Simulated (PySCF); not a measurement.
FSi, charge +1, multiplicity 1. Atoms are numbered in the order given.

```xyz
2

Si     0.0000     0.0000    -0.6036
F      0.0000     0.0000     0.9389
```
Charge +1, spin multiplicity 1.

Geometry optimised at B3LYP-D3(BJ)/def2-TZVPD.

Method: PBE0/def2-TZVPD run with PySCF.

The molecule is in vacuum.

Computed frontier levels, gap, dipole moment and polarisability:
```yaml
highest_occupied_level: -17.85 eV
lowest_empty_level: -9.93 eV
orbital_gap: 7.92 eV
dipole_moment_about_the_centre_of_nuclear_charge: 3.37 D
mean_static_polarisability: 18.8 bohr³ (2.78 Å³)
polarisability_principal_values: 18.6, 18.6, 19.1 bohr³
```
